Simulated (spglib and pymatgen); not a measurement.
Input:

```
CELL_PARAMETERS angstrom
      2.18368    -4.65120     0.00000
      2.18368     4.65120     0.00000
      0.00000     0.00000     5.19954
ATOMIC_POSITIONS crystal
  Gd 0.18297 0.81703 0.75000
  Gd 0.81703 0.18297 0.25000
  Ru 0.50000 0.50000 0.50000
  Ru 0.50000 0.50000 0.00000
  C  0.92794 0.75792 0.25000
  C  0.07206 0.24208 0.75000
  C  0.75792 0.92794 0.75000
  C  0.24208 0.07206 0.25000
```

Task: Reduce this cell to its standard setting and name the space group.

Result: Orthorhombic, point group mmm, Pearson symbol oS16; the primitive cell holds 8 atoms. Sites, in one of the equivalent choices of origin:

Space group Cmcm (No. 63); a = 4.3674 Å, b = 9.3024 Å, c = 5.1995 Å, α = β = γ = 90.00°

```json
[
 {"atom": "Gd", "site": "4c", "symmetry": "m2m", "x": "0.0000", "y": "0.1830", "z": "0.7500"},
 {"atom": "Ru", "site": "4b", "symmetry": "2/m..", "x": "0.0000", "y": "0.5000", "z": "0.0000"},
 {"atom": "C", "site": "8g", "symmetry": "..m", "x": "0.1571", "y": "0.0850", "z": "0.2500"}
]
```

Structure: Materials Project mp-582826, relaxed with DFT. Analysis: spglib and pymatgen, 0.01 Å.
